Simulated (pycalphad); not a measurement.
## Effect of Zr content in Al-Zr

Source of the numbers: pycalphad with the COST 507 light-alloy database (1999); pressure 1 atm. The data set is of 1999 and partly superseded. Amounts are mole fractions of atoms.

Question: One of these alloys has its liquidus at 1180 °C, its solidus at 661 °C, and holds FCC_A1 0.92, AL3ZR 0.08 at 377 °C. Which?
(A) Al-3.399Zr (wt.%)
(B) Al-12.66Zr (wt.%)
(C) Al-32.23Zr (wt.%)
(D) Al-9.702Zr (wt.%)
(E) Al-6.608Zr (wt.%)

Answer: E, Al-6.608Zr (wt.%). The others: Al-3.399Zr (wt.%), liquidus 1066, solidus 661; Al-9.702Zr (wt.%), liquidus 1254, solidus 661; Al-12.66Zr (wt.%), liquidus 1309, solidus 661; Al-32.23Zr (wt.%), liquidus 1525, solidus 661

Database names, with the compositions (at.%) that they take in these runs: AL3ZR: Al 75 Zr 25. FCC_A1 is fcc.
